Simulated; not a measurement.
Output of an unnamed-code run (abridged):

```
WARN dft: RAYON_NUM_THREADS=1 ignored (pool sized by the plan → 1); use --threads N
Pseudopotentials: kind: paw
Pseudopotential: Na, paw, valence charge 9
Pseudopotential: I, paw, valence charge 17
Crystal: 2 atoms, lattice volume = 68.321 Å³
Basis set: ecut = 420 eV, 1363 PW (Γ)
Bands: 17, of which v1, the nominal top of the filled ones, is band 13 counted from 1 (12 counted from 0)
Symmetry: 8 space group operations
Space group: I4mm (ITA 107), of the structure as read, at distance tolerance 4.1e-5 Å
k-points: 40 of 343 (time reversal used)
PAW frozen core: Na, regenerated for the run's functional, and the local potential with it
PAW frozen core: I, regenerated for the run's functional, and the local potential with it
Initial density: superposition of atomic densities (neutral atoms: chi_scale 0, normalization atom), corrected by the library's trained network
Initial wavefunctions: pseudopotential atomic-orbital guess
Eigensolver: davidson
Functional: x = slater, c = lda
SCF iter   1: F=—  HF=-8824.973425 eV  |F-HF|=—  |Δ(HF+E_count)|=         —  Δρ=5.21e-3  dr2=7.37e-3  ethr=1.77e-3  ⟨swp⟩=6.2  Hψ=3703  notcnv=0
all-band conjugate gradients solve this SCF's bands
preconditioner: auto → none
SCF iter   2: F=—  HF=-8824.968664 eV  |F-HF|=—  |Δ(HF+E_count)|=   4.76e-3  Δρ=1.92e-3  dr2=1.91e-3  ethr=2.84e-5  ⟨swp⟩=2.1  Hψ=1684  notcnv=0
SCF iter   3: F=—  HF=-8824.968289 eV  |F-HF|=—  |Δ(HF+E_count)|=   3.76e-4  Δρ=7.23e-4  dr2=2.72e-4  ethr=7.36e-6  ⟨swp⟩=3.1  Hψ=1389  notcnv=0
SCF iter   4: F=—  HF=-8824.968212 eV  |F-HF|=—  |Δ(HF+E_count)|=   7.72e-5  Δρ=2.17e-4  dr2=1.57e-5  ethr=1.04e-6  ⟨swp⟩=2.1  Hψ=1041  notcnv=0
SCF iter   5: F=—  HF=-8824.968208 eV  |F-HF|=—  |Δ(HF+E_count)|=   3.10e-6  Δρ=1.28e-5  dr2=1.78e-7  ethr=6.04e-8  ⟨swp⟩=1.9  Hψ=944  notcnv=0
SCF iter   6: F=-8824.968208 eV  HF=-8824.968208 eV  |F-HF|=8.42e-10  |Δ(HF+E_count)|=   5.98e-8  Δρ=1.24e-6  dr2=1.65e-9  ethr=3.85e-10  ⟨swp⟩=5.5  Hψ=2871  notcnv=0
SCF 1 converged in 6 iterations: F = -8824.968208 eV  dr2 = 1.65e-9
SCF converged after 6 iterations
Free energy (F): -8824.968208 eV
Harris-Foulkes:  -8824.968208 eV  (|F-HF|=8.42e-10)
Internal energy: -8824.968208 eV  (E = F + TS)
E sigma→0 (E₀):  -8824.968208 eV
Fermi energy:    4.366579 eV
--- Per-component energies (eV) ---
  E_band       = -621.590761
  E_kinetic    = 310.394631
  E_local      = -3366.251414  (includes V_loc(G=0)·N_el)
  E_nonlocal   = 31.334396
  E_hartree    = 1521.286220
  E_xc         = -165.406344
  E_vxc        = -178.272947  (∫ρ·V_xc dr)
  E_paw        = -4905.345792  (= ΣΔE_a)
  E_vpaw       = -461.370383  (= ΣTr[D̂ρ^β])
  E_aug_tail   = 0.000038  (compensation charges beyond the density's cutoff)
  E_ewald      = -2251.902049
  E_core_change = 0.922105  (= ΣΔE_core)
  E_smearing   = -0.000000  (= −TS)
  E_closure    = -0.000000  (closes the sum)
  Σ components = -8824.968208   (vs F -8824.968208, Δ=0.00e0)
--- Forces (eV/Å), atoms counted from 1 ---
  atom   1  Na    -0.00000000     0.00000000    -0.03276686
  atom   2  I     -0.00000000     0.00000000     0.03277348
  max |Σ_I F_I| component: 6.62e-6 eV/Å
--- Stress (GPa, compression-positive) ---
       -1.733605       0.000000       0.000000
        0.000000      -1.733605       0.000000
        0.000000       0.000000      -1.693299
  P = ⅓ Tr σ = -1.7202 GPa (-17.202 kbar)
  The stress holds the Pulay correction. Without it, at fixed plane waves, as pw.x and ABINIT print it: P = -1.7383 GPa
--- Band table (eV; the first three rows and the last of 40) ---
  k-point 0: bands = ["-47.2084", "-40.3158", "-40.3158", "-40.3123", "-40.3123", "-40.3123", "-19.7094", "-19.7093", "-19.7093", "-8.4015", "2.7033", "2.7043", "2.7043", "6.0180", "10.5395", "10.5395", "10.5406"]
  k-point 1: bands = ["-47.2084", "-40.3158", "-40.3158", "-40.3122", "-40.3122", "-40.3122", "-19.7104", "-19.7095", "-19.7094", "-8.3477", "2.1067", "2.6467", "2.6474", "6.6839", "10.0766", "10.7092", "10.7102"]
  k-point 2: bands = ["-47.2083", "-40.3158", "-40.3158", "-40.3122", "-40.3122", "-40.3122", "-19.7126", "-19.7096", "-19.7095", "-8.2212", "1.1625", "2.5261", "2.5268", "7.4741", "10.1679", "10.4254", "10.4279"]
  k-point 39: bands = ["-47.2083", "-40.3158", "-40.3157", "-40.3123", "-40.3120", "-40.3120", "-19.7133", "-19.7114", "-19.7108", "-8.0204", "0.8676", "1.6938", "2.0034", "7.2842", "8.5069", "11.8216", "12.5754"]
```

The structure:

```
CELL_PARAMETERS angstrom
      0.00000     3.24471     3.24471
      3.24471     0.00000     3.24471
      3.24471     3.24471     0.00000
ATOMIC_POSITIONS crystal
  Na 0.00771 0.00771 0.99229
  I  0.50000 0.50000 0.50000
```

Question: What input produced this log?

Answer: Other spellings and defaults could give the same log, and not every line can be read from it. The input that was run (DFT, LDA (PW92), plane waves, default PAW files made with PBE):

Input for the unnamed code:
```yaml
crystal:
  lattice:
    - [0.00000000, 3.24470500, 3.24470500]
    - [3.24470500, 0.00000000, 3.24470500]
    - [3.24470500, 3.24470500, 0.00000000]
  atoms:
    - { symbol: Na, position: [0.00770500, 0.00770500, -0.00770500] }
    - { symbol: I, position: [0.50000000, 0.50000000, 0.50000000] }
basis:
  ecutwfc: 420.0
kpoints:
  mp_grid: { grid: [7, 7, 7] }
hamiltonian:
  xc: lda
  pseudopotentials: { kind: paw }
scf:
  occupations: { method: fermi_dirac, width: 0.01 }
output:
  forces: true
  eigenvalues: true
  stress: true
```

The starting cell has typed, rounded lattice constants, without a prior relaxation at this level. Its lattice was rescaled by up to half a per cent. One atom was moved a little off its site on purpose. Spin-orbit coupling is off. The unnamed code's pressure includes its estimate of the finite-basis (Pulay) stress.

The unnamed code is an electronic-structure program.
